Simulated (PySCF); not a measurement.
Gas-phase reaction: 3 I2 + 2 BF2 = 2 BI3 + 4 F

Energies from PySCF (xtb for GFN2), thermal terms from the rigid-rotor harmonic-oscillator model, ideal gas at 1 bar. † marks an energy on the PBE0/def2-TZVP geometry and frequencies; other levels use their own. CCSD(T) freezes the core. Open shells (unrestricted): BF2 (multiplicity 2), F (multiplicity 2, electronic degeneracy 6); the rest are closed-shell singlets. GFN2 has no spin-polarisation term. Spin-orbit splitting is ignored; it lowers the true energy and changes the entropy of F. I: scalar-relativistic def2 core potential, no spin-orbit coupling. CCSD(T) isn't extrapolated to the basis-set limit; its ΔH°(298 K) is 1025.0 kJ in def2-SVP and 1071.6 kJ in def2-TZVPP. The harmonic model lacks anharmonicity and excited electronic states, which grow with temperature; levels with a mode under 35 cm⁻¹ are left out. Soft modes under 120 cm⁻¹ make the harmonic entropy rough for BI3.

ΔH° and ΔS° at 298 K: BLYP/def2-TZVP† 1268 kJ, 68 J/K; CCSD(T)/def2-SVP† 1025 kJ, 68 J/K; CCSD(T)/def2-TZVPP† 1072 kJ, 68 J/K; GFN2-xTB 961 kJ, 67 J/K; HF/def2-TZVP† 837 kJ, 68 J/K.

**Question.** With the heat capacities included, give log10 K (1 bar) at 600, 1000, 1200, 1800, 2500 K from BLYP/def2-TZVP†, CCSD(T)/def2-SVP†, CCSD(T)/def2-TZVPP†, GFN2-xTB, HF/def2-TZVP†.

**Answer.** 
```json
[
 {"T (K)": "600", "BLYP/def2-TZVP†": "-106.5", "CCSD(T)/def2-SVP†": "-85.3", "CCSD(T)/def2-TZVPP†": "-89.4", "GFN2-xTB": "-79.9", "HF/def2-TZVP†": "-69.0"},
 {"T (K)": "1000", "BLYP/def2-TZVP†": "-61.8", "CCSD(T)/def2-SVP†": "-49.1", "CCSD(T)/def2-TZVPP†": "-51.5", "GFN2-xTB": "-45.9", "HF/def2-TZVP†": "-39.3"},
 {"T (K)": "1200", "BLYP/def2-TZVP†": "-50.6", "CCSD(T)/def2-SVP†": "-40.0", "CCSD(T)/def2-TZVPP†": "-42.0", "GFN2-xTB": "-37.3", "HF/def2-TZVP†": "-31.8"},
 {"T (K)": "1800", "BLYP/def2-TZVP†": "-31.7", "CCSD(T)/def2-SVP†": "-24.6", "CCSD(T)/def2-TZVPP†": "-26.0", "GFN2-xTB": "-22.9", "HF/def2-TZVP†": "-19.1"},
 {"T (K)": "2500", "BLYP/def2-TZVP†": "-21.0", "CCSD(T)/def2-SVP†": "-15.9", "CCSD(T)/def2-TZVPP†": "-16.9", "GFN2-xTB": "-14.7", "HF/def2-TZVP†": "-12.0"}
]
```
